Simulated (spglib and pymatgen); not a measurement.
Input:

```xyz
12
Lattice="-2.4921 2.4921 5.5129 2.4921 -2.4921 5.5129 2.4921 2.4921 -5.5129" Properties=species:S:1:pos:R:3 pbc="T T T"
Er     0.0000     0.0000     5.5129
Er     2.4921     0.0000     2.7565
V      0.0000     0.0000     0.0000
V      0.0000     2.4921     2.7565
O      0.7455     1.2776    -0.8973
O      1.2145     0.7455     7.3721
O      1.7466     1.2145     4.6157
O      1.2776     1.7466     1.8592
O     -0.7455     1.2145     3.6538
O     -1.2145     1.7466     6.4102
O      3.2375     1.2776    -1.8592
O      3.7065     0.7455     0.8973
```

**Question.** Find the space group, the conventional cell and the occupied Wyckoff positions.

**Answer.** Tetragonal, point group 4/m, Pearson symbol tI24; the primitive cell holds 12 atoms. Sites, in one of the equivalent choices of origin:

Space group I4₁/a, origin choice 1 (No. 88); a = 4.984 Å, b = 4.984 Å, c = 11.026 Å, α = 90.00°, β = 90.00°, γ = 90.00°

```
atom  site  symmetry       x       y       z
----  ----  --------  ------  ------  ------
Er      4b      -4..  0.0000  0.0000  0.5000
V       4a      -4..  0.0000  0.0000  0.0000
O      16f         1  0.2563  0.3504  0.1686
```

Coordinates from mp-18880 of the Materials Project (computed, not measured). By spglib and pymatgen, symprec 0.01 Å.
